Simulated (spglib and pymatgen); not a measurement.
LiScI₃ structure problem

```yaml
crystal:
  lattice:
    - [7.48567, 0.00000, 0.00000]
    - [-3.74283, 6.48278, 0.00000]
    - [0.00000, 0.00000, 6.70449]
  atoms:
    - { symbol: Li, position: [0.00000, 0.00000, 0.50000] }
    - { symbol: Li, position: [0.00000, 0.00000, 0.00000] }
    - { symbol: Sc, position: [0.66667, 0.33333, 0.00000] }
    - { symbol: Sc, position: [0.66667, 0.33333, 0.50000] }
    - { symbol: I, position: [0.33585, 0.00587, 0.75000] }
    - { symbol: I, position: [0.67002, 0.66415, 0.75000] }
    - { symbol: I, position: [0.99413, 0.32998, 0.75000] }
    - { symbol: I, position: [0.99413, 0.66415, 0.25000] }
    - { symbol: I, position: [0.33585, 0.32998, 0.25000] }
    - { symbol: I, position: [0.67002, 0.00587, 0.25000] }
```

Compute the reciprocal basis b1, b2, b3 (a_i·b_j = 2π δ_ij).

rows in 1/Å:
```
0.8394  0.4846  0.0000
0.0000  0.9692  0.0000
0.0000  0.0000  0.9372
```

Zone volume 0.7624 Å⁻³.

How many irreducible k-points remain of a Γ-centred 5×5×5 mesh, with time reversal?

15 of 125.

Give a standard band path and its points in this reciprocal basis.

This is not unique; one that fits is the path of Hinuma et al. (seekpath, lattice type hP2): Γ–M, M–K, K–Γ, Γ–A, A–L, L–H, H–A, L–M, H–K.

| point | k1 | k2 | k3 |
|---|---|---|---|
| Γ | 0.0000 | 0.0000 | 0.0000 |
| M | 0.5000 | 0.0000 | 0.0000 |
| K | 0.3333 | 0.3333 | 0.0000 |
| A | 0.0000 | 0.0000 | 0.5000 |
| L | 0.5000 | 0.0000 | 0.5000 |
| H | 0.3333 | 0.3333 | 0.5000 |

Structure: Materials Project mp-28835, relaxed with DFT. Analysis: spglib and pymatgen, 0.01 Å.
